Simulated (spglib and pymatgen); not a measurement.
## CsYCdSe3: one structure

An unreduced description of a crystal follows.

```yaml
crystal:
  lattice:
    - [13.65319, 3.30493, -0.68918]
    - [-5.90399, 4.69062, -3.85622]
    - [-7.84904, -4.31002, 6.77450]
  atoms:
    - { symbol: Cd, position: [0.90434, 0.26117, 0.68581] }
    - { symbol: Cd, position: [0.82548, 0.34003, 0.10695] }
    - { symbol: Cs, position: [0.10909, 0.05642, 0.39056] }
    - { symbol: Cs, position: [0.62073, 0.54478, 0.40220] }
    - { symbol: Se, position: [0.98175, 0.18376, 0.96789] }
    - { symbol: Se, position: [0.74807, 0.41744, 0.82487] }
    - { symbol: Se, position: [0.30448, 0.86103, 0.08595] }
    - { symbol: Se, position: [0.98175, 0.18376, 0.55855] }
    - { symbol: Se, position: [0.74807, 0.41744, 0.23421] }
    - { symbol: Se, position: [0.42534, 0.74017, 0.70681] }
    - { symbol: Y, position: [0.36491, 0.80060, 0.39638] }
    - { symbol: Y, position: [0.36491, 0.80060, 0.89638] }
```

Problem. Determine the space group and list the independent atoms.

Solution. Orthorhombic, point group mmm, Pearson symbol oS24; the primitive cell holds 12 atoms. Sites, in one of the equivalent choices of origin:

Space group Cmcm (No. 63); a = 4.308 Å, b = 16.382 Å, c = 11.228 Å, α = β = γ = 90.00°

```json
[
 {"atom": "Cs", "site": "4c", "symmetry": "m2m", "x": "0.0000", "y": "0.7442", "z": "0.2500"},
 {"atom": "Y", "site": "4a", "symmetry": "2/m..", "x": "0.0000", "y": "0.0000", "z": "0.0000"},
 {"atom": "Cd", "site": "4c", "symmetry": "m2m", "x": "0.0000", "y": "0.4606", "z": "0.2500"},
 {"atom": "Se", "site": "4c", "symmetry": "m2m", "x": "0.0000", "y": "0.0604", "z": "0.2500"},
 {"atom": "Se", "site": "8f", "symmetry": "m..", "x": "0.0000", "y": "0.3832", "z": "0.0453"}
]
```

The structure is the DFT-relaxed one (GGA, GGA+U or r2SCAN) of Materials Project entry mp-11116. By spglib and pymatgen, symprec 0.01 Å.
